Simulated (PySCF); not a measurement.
Gas-phase reaction: 2 BCl₃ + 3 BCl₃.NH₃ ⇌ B₃N₃Cl₃H₃ + 6 Cl₂ + 2 BH₃

Method: PySCF energies (xtb for GFN2) plus ideal-gas RRHO corrections (1 bar). † marks an energy on the PBE0/def2-TZVP geometry and frequencies; other levels use their own. 6-31G* has spherical d functions here. All species are closed-shell singlets. B3LYP is the form with VWN-RPA correlation. Adducts (BCl₃.NH₃) have no counterpoise correction, and HF, PBE, BLYP, B3LYP and PBE0 lack dispersion. BCl₃.NH₃: computed as isolated molecules; such fragments, hydroxides, amides, oligomers or adducts are transient or little studied in the gas. The harmonic model lacks anharmonicity and excited electronic states, which grow with temperature; levels with a mode under 35 cm⁻¹ are left out. Internal rotation in BCl₃.NH₃ is treated as a harmonic vibration of one conformer, which makes the entropy rough. Soft modes under 120 cm⁻¹ make the harmonic entropy rough for B₃N₃Cl₃H₃.

ΔH° and ΔS° at 298 K: B3LYP/6-31G* 1632 kJ, 529 J/K; B3LYP/def2-TZVP† 1514 kJ, 523 J/K; BLYP/def2-TZVP† 1433 kJ, 523 J/K; GFN2-xTB 770 kJ, 475 J/K; HF/6-31G* 1672 kJ, 536 J/K.

Q: With the heat capacities included, give log10 K (1 bar) at 500, 1000, 1200, 1400, 1800 K from B3LYP/6-31G*, B3LYP/def2-TZVP†, BLYP/def2-TZVP†, GFN2-xTB, HF/6-31G*.

A: 
```
T (K)  B3LYP/6-31G*  B3LYP/def2-TZVP†  BLYP/def2-TZVP†  GFN2-xTB  HF/6-31G*
-----  ------------  ----------------  ---------------  --------  ---------
500          -142.9            -130.9           -122.4     -55.9     -146.8
1000          -58.0             -52.2            -47.9     -16.3      -59.7
1200          -43.9             -39.1            -35.6      -9.8      -45.2
1400          -33.8             -29.8            -26.8      -5.2      -34.9
1800          -20.5             -17.5            -15.2       0.8      -21.3
```
